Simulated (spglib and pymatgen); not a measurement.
# KAg$_{2}$AsO$_{4}$ in I-42m

Space group I-42m (No. 121); a = b = 6.007 Å, c = 7.209 Å, α = β = γ = 90.00°

```json
[
 {"atom": "K", "site": "2b", "symmetry": "-42m", "x": "0.0000", "y": "0.0000", "z": "0.5000"},
 {"atom": "Ag", "site": "4d", "symmetry": "-4..", "x": "0.0000", "y": "0.5000", "z": "0.2500"},
 {"atom": "As", "site": "2a", "symmetry": "-42m", "x": "0.0000", "y": "0.0000", "z": "0.0000"},
 {"atom": "O", "site": "8i", "symmetry": "..m", "x": "0.1680", "y": "0.1680", "z": "0.1376"}
]
```

In the conventional cell, repeated periodically, the As atom at (0.0000, 0.0000, 0.0000) of the first cell is replaced by Sc; no atom relaxes.

Q: What space group results, and how do the sites split?

A: Tetragonal, point group -42m (order 8, from 8), Pearson symbol tP16. Sites in one of the equivalent settings:

Space group P-42m (No. 111); a = b = 6.007 Å, c = 7.209 Å, α = β = γ = 90.00°

| atom | site | symmetry | x | y | z |
|---|---|---|---|---|---|
| K | 1c | -42m | 0.0000 | 0.0000 | 0.5000 |
| Ag | 4m | 2.. | 0.0000 | 0.5000 | 0.2500 |
| Sc | 1a | -42m | 0.0000 | 0.0000 | 0.0000 |
| O | 4n | ..m | 0.3320 | 0.3320 | 0.6376 |
| O | 4n | ..m | 0.1680 | 0.1680 | 0.1376 |
| K | 1d | -42m | 0.5000 | 0.5000 | 0.0000 |
| As | 1b | -42m | 0.5000 | 0.5000 | 0.5000 |

Coordinates from mp-12015 of the Materials Project (computed, not measured). (spglib and pymatgen; tolerance 0.01 Å.)
